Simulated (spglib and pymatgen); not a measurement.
Space group Pnnm (No. 58); a = 13.184 Å, b = 15.861 Å, c = 3.728 Å, α = β = γ = 90.00°

```csv
atom,site,symmetry,x,y,z
Er,4g,..m,0.2442,0.5994,0.0000
Er,4g,..m,0.3176,0.3527,0.0000
Er,4g,..m,0.5483,0.2216,0.0000
Cr,2c,..2/m,0.0000,0.5000,0.0000
Cr,2a,..2/m,0.0000,0.0000,0.0000
S,4g,..m,0.8184,0.0201,0.0000
S,4g,..m,0.0208,0.0983,0.5000
S,4g,..m,0.1049,0.7476,0.0000
S,4g,..m,0.1880,0.2102,0.0000
S,4g,..m,0.4161,0.0759,0.0000
S,4g,..m,0.1189,0.3899,0.0000
```

Primitive lattice vectors (Å):
```
13.1841   0.0000   0.0000
 0.0000  15.8612   0.0000
 0.0000   0.0000   3.7281
```

Task: Compute the reciprocal basis b1, b2, b3 (a_i·b_j = 2π δ_ij).

Result: rows in 1/Å:
```
0.4766  0.0000  0.0000
0.0000  0.3961  0.0000
0.0000  0.0000  1.6854
```

Zone volume 0.3182 Å⁻³.

Task: How many irreducible k-points remain of a Γ-centred 4×4×12 mesh, with time reversal?

Result: 63 of 192.

The structure is the DFT-relaxed one (GGA, GGA+U or r2SCAN) of Materials Project entry mp-18420. Worked out with spglib and pymatgen to 0.01 Å.
